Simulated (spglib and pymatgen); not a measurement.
**Ca2MnWO6 structure problem**

```cif
data_Ca2MnO6W
_chemical_formula_sum 'Ca2 Mn1 W1 O6'
_space_group_name_H-M_alt 'P1'
_space_group_IT_number 1
_space_group_name_Hall 'P 1'
_cell_length_a 5.62731
_cell_length_b 5.63498
_cell_length_c 5.70404
_cell_angle_alpha 60.630
_cell_angle_beta 60.564
_cell_angle_gamma 60.046
loop_
_atom_site_label
_atom_site_type_symbol
_atom_site_symmetry_multiplicity
_atom_site_Wyckoff_symbol
_atom_site_fract_x
_atom_site_fract_y
_atom_site_fract_z
_atom_site_occupancy
Ca1 Ca 1 a 0.72480 0.74410 0.81110 1
Ca2 Ca 1 a 0.22500 0.24090 0.30410 1
Mn1 Mn 1 a 0.49490 0.51270 0.50010 1
W1 W 1 a 0.00290 0.01840 0.97950 1
O1 O 1 a 0.67490 0.26150 0.19970 1
O2 O 1 a 0.33970 0.81370 0.71070 1
O3 O 1 a 0.86380 0.69330 0.18820 1
O4 O 1 a 0.25040 0.86970 0.19960 1
O5 O 1 a 0.79340 0.16120 0.71280 1
O6 O 1 a 0.14110 0.35340 0.73040 1
```

### Question
List the strongest reflections for Mo Kα radiation (λ = 0.71073 Å).

### Answer
Simulated powder pattern, Mo Kα, λ = 0.71073 Å (kinematic, ideal powder, no thermal factors, no anomalous dispersion; the 30 strongest lines at most, above 1 %, up to 2θ = 45°):

```json
[
 {"2θ (°)": "8.68", "d (Å)": "4.698", "I/Imax (%)": "37", "hkl": "(001)"},
 {"2θ (°)": "8.83", "d (Å)": "4.618", "I/Imax (%)": "36", "hkl": "(010)"},
 {"2θ (°)": "8.85", "d (Å)": "4.608", "I/Imax (%)": "36", "hkl": "(100)"},
 {"2θ (°)": "8.86", "d (Å)": "4.603", "I/Imax (%)": "34", "hkl": "(111)"},
 {"2θ (°)": "10.15", "d (Å)": "4.016", "I/Imax (%)": "49", "hkl": "(110)"},
 {"2θ (°)": "10.17", "d (Å)": "4.008", "I/Imax (%)": "97", "hkl": "(101)+(011)"},
 {"2θ (°)": "14.27", "d (Å)": "2.861", "I/Imax (%)": "53", "hkl": "(0 -1 1)"},
 {"2θ (°)": "14.29", "d (Å)": "2.857", "I/Imax (%)": "55", "hkl": "(-1 0 1)"},
 {"2θ (°)": "14.32", "d (Å)": "2.851", "I/Imax (%)": "54", "hkl": "(112)"},
 {"2θ (°)": "14.49", "d (Å)": "2.817", "I/Imax (%)": "100", "hkl": "(121)+(1 -1 0)"},
 {"2θ (°)": "14.51", "d (Å)": "2.814", "I/Imax (%)": "48", "hkl": "(211)"},
 {"2θ (°)": "16.89", "d (Å)": "2.420", "I/Imax (%)": "15", "hkl": "(120)"},
 {"2θ (°)": "16.93", "d (Å)": "2.415", "I/Imax (%)": "16", "hkl": "(-1 1 1)"},
 {"2θ (°)": "16.95", "d (Å)": "2.412", "I/Imax (%)": "17", "hkl": "(212)+(122)"},
 {"2θ (°)": "17.00", "d (Å)": "2.404", "I/Imax (%)": "12", "hkl": "(221)+(021)"},
 {"2θ (°)": "20.39", "d (Å)": "2.008", "I/Imax (%)": "32", "hkl": "(220)"},
 {"2θ (°)": "20.43", "d (Å)": "2.004", "I/Imax (%)": "65", "hkl": "(202)+(022)"},
 {"2θ (°)": "22.68", "d (Å)": "1.808", "I/Imax (%)": "11", "hkl": "(1 2 -1)"},
 {"2θ (°)": "22.70", "d (Å)": "1.805", "I/Imax (%)": "20", "hkl": "(2 1 -1)+(1 -1 2)"},
 {"2θ (°)": "22.73", "d (Å)": "1.803", "I/Imax (%)": "12", "hkl": "(-1 1 2)"},
 {"2θ (°)": "22.76", "d (Å)": "1.801", "I/Imax (%)": "21", "hkl": "(213)+(123)"},
 {"2θ (°)": "22.98", "d (Å)": "1.784", "I/Imax (%)": "11", "hkl": "(-1 2 1)+(2 -1 1)"},
 {"2θ (°)": "25.08", "d (Å)": "1.637", "I/Imax (%)": "14", "hkl": "(130)"},
 {"2θ (°)": "25.09", "d (Å)": "1.636", "I/Imax (%)": "12", "hkl": "(1 -2 1)"},
 {"2θ (°)": "25.13", "d (Å)": "1.633", "I/Imax (%)": "26", "hkl": "(-2 1 1)+(310)"},
 {"2θ (°)": "25.17", "d (Å)": "1.631", "I/Imax (%)": "11", "hkl": "(233)"},
 {"2θ (°)": "25.17", "d (Å)": "1.631", "I/Imax (%)": "14", "hkl": "(323)"},
 {"2θ (°)": "25.23", "d (Å)": "1.627", "I/Imax (%)": "17", "hkl": "(031)"},
 {"2θ (°)": "25.26", "d (Å)": "1.625", "I/Imax (%)": "35", "hkl": "(332)+(301)"},
 {"2θ (°)": "29.22", "d (Å)": "1.409", "I/Imax (%)": "18", "hkl": "(2 -2 0)+(242)"}
]
```

Structure: Materials Project mp-1391233, relaxed with DFT. By spglib and pymatgen, symprec 0.01 Å.
